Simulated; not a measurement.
**Hot Si (diamond structure), 1728 atoms: gap against temperature**

Calculation: PBE, support functions at accuracy medium on the grid of 420 eV (PAW).

Single frames of 1728 atoms drawn from molecular dynamics with an empirical interatomic potential, not with PBE, and scaled to the PBE lattice parameter; each solved once with support functions at the zone centre, smearing at the temperature, classical nuclei, no spin, no spin-orbit coupling. All 6 runs at hand. Second frames, liquids and frames without a resolved gap are not counted.

```csv
T (K),Kohn-Sham gap of the frame (eV),fit,residual
100,0.580,0.585,-0.005
300,0.530,0.526,0.004
450,0.491,0.481,0.010
600,0.426,0.436,-0.010
800,0.378,0.377,0.001
```

Least squares on these 5 rows with a + b·T gives a = 0.6149, b = -0.0002976; the standard error (residuals over rows less coefficients) is 0.0092 eV. The slope is -0.30 meV/K.

### Question
One run of the series is withheld: T (K) 200. What does the fit predict for it, and what does the run give?

### Answer
The fit gives 0.555 eV; the run gives 0.555 eV. They agree to the digits shown.
